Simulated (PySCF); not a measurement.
Gas-phase reaction: 2 BH2Cl ⇌ 2 B + 2 HCl + H2

Method: PySCF energies plus ideal-gas RRHO corrections (1 bar). † marks an energy on the PBE0/def2-TZVP geometry and frequencies; other levels use their own. MP2 freezes the core. 6-31G* has spherical d functions here. Open shells (unrestricted): B (multiplicity 2, electronic degeneracy 6); the rest are closed-shell singlets. Spin-orbit splitting is ignored; it lowers the true energy and changes the entropy of B. B3LYP is the form with VWN-RPA correlation. BH2Cl: computed as isolated molecules; such fragments, hydroxides, amides, oligomers or adducts are transient or little studied in the gas. MP2 isn't extrapolated to the basis-set limit; its ΔH°(298 K) is 1171.3 kJ in def2-SVP and 1146.6 kJ in def2-TZVPP. The harmonic model lacks anharmonicity and excited electronic states, which grow with temperature; levels with a mode under 35 cm⁻¹ are left out.

```json
[
 {"level": "B3LYP/6-31G*", "ΔE electronic, kJ": "1218", "ΔH°(298 K), kJ": "1185", "ΔS°(298 K), J/K": "342", "ΔG°(1800 K), kJ": "532"},
 {"level": "BLYP/def2-TZVP†", "ΔE electronic, kJ": "1147", "ΔH°(298 K), kJ": "1116", "ΔS°(298 K), J/K": "342", "ΔG°(1800 K), kJ": "464"},
 {"level": "HF/def2-TZVP†", "ΔE electronic, kJ": "1015", "ΔH°(298 K), kJ": "985", "ΔS°(298 K), J/K": "342", "ΔG°(1800 K), kJ": "333"},
 {"level": "MP2/def2-SVP†", "ΔE electronic, kJ": "1202", "ΔH°(298 K), kJ": "1171", "ΔS°(298 K), J/K": "342", "ΔG°(1800 K), kJ": "519"},
 {"level": "MP2/def2-TZVPP†", "ΔE electronic, kJ": "1178", "ΔH°(298 K), kJ": "1147", "ΔS°(298 K), J/K": "342", "ΔG°(1800 K), kJ": "495"},
 {"level": "PBE0/def2-QZVP†", "ΔE electronic, kJ": "1191", "ΔH°(298 K), kJ": "1160", "ΔS°(298 K), J/K": "342", "ΔG°(1800 K), kJ": "508"},
 {"level": "PBE0/def2-SVP†", "ΔE electronic, kJ": "1236", "ΔH°(298 K), kJ": "1205", "ΔS°(298 K), J/K": "342", "ΔG°(1800 K), kJ": "553"},
 {"level": "r2SCAN/def2-TZVP†", "ΔE electronic, kJ": "1196", "ΔH°(298 K), kJ": "1165", "ΔS°(298 K), J/K": "342", "ΔG°(1800 K), kJ": "513"},
 {"level": "LDA/def2-TZVP†", "ΔE electronic, kJ": "1321", "ΔH°(298 K), kJ": "1290", "ΔS°(298 K), J/K": "342", "ΔG°(1800 K), kJ": "638"},
 {"level": "ωB97M-V/def2-TZVP†", "ΔE electronic, kJ": "1180", "ΔH°(298 K), kJ": "1149", "ΔS°(298 K), J/K": "342", "ΔG°(1800 K), kJ": "497"},
 {"level": "ωB97X-V/def2-TZVP†", "ΔE electronic, kJ": "1180", "ΔH°(298 K), kJ": "1149", "ΔS°(298 K), J/K": "342", "ΔG°(1800 K), kJ": "497"}
]
```
ΔH° is lowest at HF/def2-TZVP† and highest at LDA/def2-TZVP†. No reference value is set beside these.
